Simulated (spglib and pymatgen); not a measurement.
Space group P3m1 (No. 156); a = 4.8638 Å, b = 4.8638 Å, c = 7.8087 Å, α = 90.00°, β = 90.00°, γ = 120.00°

```csv
atom,site,symmetry,x,y,z
Ta,1b,3m.,0.3333,0.6667,0.5603
Ta,1b,3m.,0.3333,0.6667,0.9388
Ta,1a,3m.,0.0000,0.0000,0.0691
Mn,1c,3m.,0.6667,0.3333,0.4999
Mn,1c,3m.,0.6667,0.3333,0.9954
Mn,3d,.m.,0.0032,0.5016,0.2512
Mn,3d,.m.,0.3253,0.1626,0.7483
Al,1a,3m.,0.0000,0.0000,0.4381
```

Do the factor-group analysis of the Γ-point phonons.

Point group 3m, 12 atoms in the primitive cell, 36 modes. Γ = 10A1 + 2A2 + 12E. Acoustic: A1 + E. IR active: 9A1 + 11E. Raman active: 9A1 + 11E. Silent: 2A2. (Labels as in phonopy's character tables, standard setting.)

Coordinates from mp-1218087 of the Materials Project (computed, not measured). Analysis: spglib and pymatgen, 0.01 Å.
